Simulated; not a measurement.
# PbO (Massicot): the dielectric response by several routes

How strongly does PbO (Massicot) screen? Routes: perturbation theory, a sum over states and the RPA step of G0W0.

Main program and level: unnamed code; linear response on r2SCAN, plane waves, PAW.

Report form: the programs' logs are mostly left out.

### Step 1. Starting point

It takes space group Pbcm (No. 57, orthorhombic). Conventional cell: a = 5.893 Å, b = 5.490 Å, c = 4.753 Å, α = 90.00°, β = 90.00°, γ = 90.00°. Pb has 4 O at 2.22 to 2.48 Å nearest. Nearest to O lie 4 Pb at 2.22 to 2.48 Å. Farther neighbours and most contacts between anions are not listed.

The cell and positions come from the Crystallography Open Database and are kept as given unless a step says otherwise. Spin-orbit coupling is left out unless a step names it.

### Step 2. Response to a homogeneous field

ε∞ sets how strongly the crystal screens. Perturbation theory gives it with local fields and without a sum over empty bands.

This step: dielectric response by perturbation theory, r2SCAN, plane waves, PAW; PAW set soft_1.

input.yaml reads:

```yaml
crystal:
  lattice:
    - [5.8931, 0.0, 0.0]
    - [0.0, 5.4904, 0.0]
    - [0.0, 0.0, 4.7528]
  atoms:
    - { symbol: Pb, position: [0.2297, 0.9884, 0.25] }
    - { symbol: Pb, position: [0.7703, 0.0116, 0.75] }
    - { symbol: Pb, position: [0.2297, 0.5116, 0.75] }
    - { symbol: Pb, position: [0.7703, 0.4884, 0.25] }
    - { symbol: O, position: [0.8653, 0.0917, 0.25] }
    - { symbol: O, position: [0.1347, 0.9083, 0.75] }
    - { symbol: O, position: [0.8653, 0.4083, 0.75] }
    - { symbol: O, position: [0.1347, 0.5917, 0.25] }
kpoints:
  mp_grid: { grid: [4, 4, 4] }
hamiltonian:
  xc: r2scan
  pseudopotentials: { kind: paw, paw: { folder: soft_1 } }
scf:
  occupations: { method: fixed }
dielectric: {}
```

Command:

```bash
$ dft run input.yaml --threads 2 --pin off --max-ram 92160MiB --backend cuda --events-out ev --progress --plain --runs-dir out --devices 1 --max-vram 13GiB
```

Wall time 93 s (1 × NVIDIA H100 80GB HBM3 (shared by 6 runs) with 2 threads of AMD EPYC 7R13 (Zen 3), shared host); peak memory 3.3 GiB.

This step gave:

```
stated error of ε∞ : 0.028
```

One over ε∞ averages 0.16, under the quarter of exact exchange in PBE0, which by this rule of thumb may open the gap too far.

High-frequency dielectric tensor:

```
5.81 0.00 0.00
0.00 6.11 0.00
0.00 0.00 6.66
```

Born effective charge (e), principal values of the symmetric part by kind of site:

| atom | atoms with these values | low | middle | high | mean |
| --- | --- | --- | --- | --- | --- |
| Pb1 | 4 | 2.46 | 2.85 | 3.46 | 2.92 |
| O5 | 4 | -3.46 | -3.45 | -1.85 | -2.92 |

In full for Pb1:

```
 2.46  0.23  0.00
-0.17  2.84  0.00
 0.00  0.00  3.46
```

### Step 3. Independent-particle spectrum

The independent-particle spectrum shows where the oscillator strength lies, before excitons and local fields.

This step: independent-particle optics on r2SCAN, plane waves, PAW; PAW set soft_1.

Changes to input.yaml since step 2:

```diff
@@ -15,3 +15,3 @@
 kpoints:
-  mp_grid: { grid: [4, 4, 4] }
+  mp_grid: { grid: [4, 4, 6] }
 hamiltonian:
@@ -21,2 +21,4 @@
   occupations: { method: fixed }
-dielectric: {}
+  n_extra_bands: 105
+output:
+  optics: { e_range: [0, 25], de: 0.1, sigma: 0.2 }
```

Elapsed: 62 s, on 1 × NVIDIA H100 80GB HBM3 (shared by 6 runs) with 2 threads; peak memory 3.3 GiB.

Numbers from this step:

| Item | Value |
| --- | --- |
| ε∞ without local fields (xx, yy, zz) | 6.224, 6.313, 6.727 |
| electrons in the f-sum (xx, yy, zz) | 78.14, 78.14, 77.27 |
| bands in the explicit sum (the static value is completed to all bands) | 145 |

The sum gives ε∞ = 6.22, 6.31 and 6.73 without local fields.

Independent particles, no local fields, Gaussian width 0.2 eV. The ε₂ by photon energy; read off at these points:

| photon energy (eV) | xx | yy | zz |
| --- | --- | --- | --- |
| 2.00 | 0 | 0 | 0 |
| 2.50 | 0.00866 | 0.00314 | 0.0794 |
| 3.00 | 0.698 | 0.741 | 3.61 |
| 3.50 | 5.29 | 4.90 | 6.40 |
| 4.00 | 8.60 | 7.04 | 9.37 |
| 4.10 | 8.77 | 7.35 | 9.59 |
| 4.50 | 9.05 | 8.31 | 9.34 |
| 5.00 | 5.59 | 10.3 | 8.04 |
| 5.50 | 5.40 | 8.27 | 6.51 |
| 6.00 | 5.85 | 6.07 | 4.97 |
| 6.50 | 7.14 | 5.23 | 5.08 |
| 6.70 | 7.55 | 4.77 | 5.18 |
| 7.00 | 6.36 | 4.34 | 5.17 |
| 7.50 | 5.16 | 4.02 | 4.88 |
| 8.00 | 4.39 | 4.21 | 3.83 |
| 8.50 | 4.30 | 3.42 | 3.86 |
| 9.00 | 3.63 | 2.89 | 4.08 |
| 9.50 | 2.54 | 3.30 | 3.19 |
| 10.00 | 1.86 | 2.74 | 2.29 |
| 10.50 | 1.44 | 2.15 | 2.05 |
| 11.00 | 1.26 | 1.88 | 1.61 |
| 11.50 | 1.22 | 1.70 | 1.15 |
| 12.00 | 1.55 | 1.44 | 0.865 |
| 12.50 | 1.91 | 1.39 | 1.26 |
| 12.70 | 2.12 | 1.41 | 1.36 |
| 13.00 | 1.87 | 1.36 | 1.40 |
| 13.50 | 1.54 | 1.58 | 1.42 |
| 14.00 | 1.38 | 1.50 | 1.32 |
| 14.50 | 1.14 | 1.35 | 1.42 |
| 15.00 | 1.20 | 1.14 | 1.54 |
| 15.50 | 0.889 | 1.11 | 1.24 |
| 16.00 | 0.798 | 1.02 | 1.15 |
| 16.50 | 0.707 | 0.859 | 0.952 |
| 17.00 | 0.585 | 0.743 | 0.738 |
| 17.50 | 0.588 | 0.630 | 0.597 |
| 18.00 | 0.650 | 0.630 | 0.612 |
| 18.50 | 0.805 | 0.637 | 0.654 |
| 19.00 | 0.981 | 0.861 | 0.809 |
| 19.50 | 1.01 | 0.892 | 0.814 |
| 20.00 | 0.850 | 0.809 | 0.685 |
| 20.50 | 0.664 | 0.667 | 0.553 |
| 21.00 | 0.589 | 0.537 | 0.510 |
| 21.50 | 0.657 | 0.623 | 0.629 |
| 22.00 | 0.708 | 0.701 | 0.689 |
| 22.50 | 0.751 | 0.734 | 0.780 |
| 23.00 | 0.826 | 0.763 | 0.820 |
| 23.50 | 0.866 | 0.780 | 0.671 |
| 24.00 | 0.819 | 0.756 | 0.641 |
| 24.50 | 0.736 | 0.656 | 0.663 |
| 25.00 | 0.460 | 0.412 | 0.417 |

The loss function has structure finer than the step of the table below, so its rows give means over 1 eV, whole bins alone (the curve runs from 0 to 25 eV). Peaks (eV: height): xx 11.0: 0.790, 15.6: 1.12, 20.2: 0.890; yy 17.1: 1.11, 20.5: 0.885; zz 11.9: 1.11, 17.3: 1.21, 20.0: 0.899.

Independent particles, no local fields, Gaussian width 0.2 eV. Table of loss function by photon energy; means over each step:

| photon energy (eV) | xx | yy | zz |
| --- | --- | --- | --- |
| 2 | 8.9e-6 | 3.2e-6 | 6.0e-5 |
| 3 | 0.0107 | 0.0118 | 0.0231 |
| 4 | 0.0607 | 0.0531 | 0.0633 |
| 5 | 0.128 | 0.0865 | 0.116 |
| 6 | 0.127 | 0.161 | 0.182 |
| 7 | 0.156 | 0.224 | 0.185 |
| 8 | 0.223 | 0.250 | 0.247 |
| 9 | 0.261 | 0.323 | 0.256 |
| 10 | 0.478 | 0.364 | 0.389 |
| 11 | 0.742 | 0.526 | 0.580 |
| 12 | 0.540 | 0.669 | 0.891 |
| 13 | 0.538 | 0.644 | 0.598 |
| 14 | 0.727 | 0.648 | 0.642 |
| 15 | 0.876 | 0.814 | 0.652 |
| 16 | 1.08 | 0.922 | 0.866 |
| 17 | 0.917 | 1.07 | 1.17 |
| 18 | 0.570 | 0.792 | 0.852 |
| 19 | 0.582 | 0.623 | 0.702 |
| 20 | 0.815 | 0.816 | 0.861 |
| 21 | 0.694 | 0.719 | 0.628 |
| 22 | 0.590 | 0.609 | 0.575 |
| 23 | 0.636 | 0.675 | 0.734 |
| 24 | 0.830 | 0.851 | 0.809 |

### Step 4. RPA screening from the G0W0 run

G0W0 replaces the xc potential by the self-energy, built once from these orbitals. Only a window of levels is corrected, while the sums run over the empty bands that the input names. This step takes PAW set soft_1 files.

This step: G0W0 on r2SCAN, plane waves, PAW; PAW set soft_1.

Changes to input.yaml since step 3:

```diff
@@ -15,3 +15,3 @@
 kpoints:
-  mp_grid: { grid: [4, 4, 6] }
+  mp_grid: { grid: [4, 4, 4] }
 hamiltonian:
@@ -21,4 +21,7 @@
   occupations: { method: fixed }
-  n_extra_bands: 105
-output:
-  optics: { e_range: [0, 25], de: 0.1, sigma: 0.2 }
+gw:
+  n_empty_bands: 987
+  ecut_chi: 200.0
+  qp_bands: [v2, c2]
+  qp_kpoints: band_edges
+  screening: { model: contour_deformation }
```

Elapsed: 4.2 min, on 1 × NVIDIA H100 80GB HBM3 (shared by 6 runs) with 2 threads; peak memory 6.5 GiB.

This step gave:

```
bands summed                                 : 1027
RPA ε∞ on this mesh (eigenvalues)            : 5.274, 5.465, 5.728
plane waves in the screening matrix          : 983
G0W0 gap on the mesh                         : 3.326 eV
k of the valence top                         : 0, 0, 0
k of the conduction bottom                   : -0.5, -0.5, 0.25
starting gap on the mesh                     : 2.805 eV
least direct G0W0 gap on the computed points : 3.655 eV
```

The gap on the mesh goes from 2.80 eV to 3.33 eV, a correction of +0.52 eV. Between the two edge states, bare exchange in place of the xc potential would open the gap by 6.49 eV, and correlation takes back 5.97 eV.

Mean over the mesh in bins of 0.25 1/Å. Static inverse dielectric function, diagonal against length of q+G:

| length of q+G (Å⁻¹) | static inverse dielectric function, diagonal |
| --- | --- |
| 0.29 | 0.207 |
| 0.49 | 0.242 |
| 0.76 | 0.310 |
| 1.01 | 0.382 |
| 1.26 | 0.454 |
| 1.50 | 0.521 |
| 1.76 | 0.585 |
| 2.00 | 0.640 |
| 2.25 | 0.694 |
| 2.50 | 0.742 |
| 2.75 | 0.785 |
| 3.00 | 0.819 |
| 3.25 | 0.847 |
| 3.50 | 0.869 |
| 3.75 | 0.888 |
| 4.00 | 0.904 |
| 4.25 | 0.918 |
| 4.50 | 0.929 |
| 4.75 | 0.939 |
| 5.00 | 0.947 |
| 5.25 | 0.955 |
| 5.50 | 0.961 |
| 5.75 | 0.967 |
| 6.00 | 0.972 |
| 6.25 | 0.976 |
| 6.50 | 0.980 |
| 6.75 | 0.983 |
| 7.00 | 0.986 |
| 7.19 | 0.987 |

### Step 5. The values together

Times are wall times on 1 × NVIDIA H100 80GB HBM3 (shared by 6 runs) with 2 threads of AMD EPYC 7R13 (Zen 3), shared host, good to a factor of about two.

| method | mesh | ε∞, low | middle | high | mean | time |
| --- | --- | --- | --- | --- | --- | --- |
| perturbation theory (local fields and xc kernel) | 4×4×4 (response on 288 points) | 5.81 | 6.11 | 6.66 | 6.19 | 93 s |
| sum over states (no local fields) | 4×4×6 | 6.22 | 6.31 | 6.73 | 6.42 | 62 s |
| RPA with local fields, on the GW mesh | 4×4×4 | 5.27 | 5.47 | 5.73 | 5.49 | 4.2 min |

### Step 6. Results

```json
{
 "perturbation theory (local fields and xc kernel)": "5.81, 6.11, 6.66",
 "sum over states (no local fields)": "6.22, 6.31, 6.73",
 "RPA with local fields, on the GW mesh": "5.27, 5.47, 5.73"
}
```

What this shows: Mean Born effective charge: Pb1 2.92, O5 -2.92 e. The most distinct maxima of the ε₂ (xx) lie at 4.5 and 6.7 eV, the highest at 4.5 eV. The most distinct maxima of the loss function (xx) lie at 11.0, 15.6 and 20.2 eV, the highest at 15.6 eV. The sum without local fields gives 6.42 in the mean against 6.19 by perturbation theory; local fields lower ε∞ and the xc kernel gives part of it back, though the sum also carries the error of its own mesh. The RPA values on the 4×4×4 mesh average 0.89 times those of perturbation theory (means 5.49 and 6.19). Without the xc kernel RPA should lie a little lower, as the mean does. Ions are clamped, so the lattice part of the static constant is not in these numbers.

[Paths, hosts, dates, memory and timing lines, banners, echoed tables and standing remarks are left out of the program output.]

[Logs are printed without paths, hosts, clocks, repeated set-up lines and the standing remarks that a program may print on its own settings, such as how far it seeks lower states.]

[Runs of the session that timed out or met a known fault of the program may be left out.]

[Cells called generated may have been cut or substituted from an entry of the Crystallography Open Database or the Materials Project.]

[Hosts, paths, dates, database ids (printed as entryN), source tags and the programs' standing remarks are cut or masked in the printed files.]
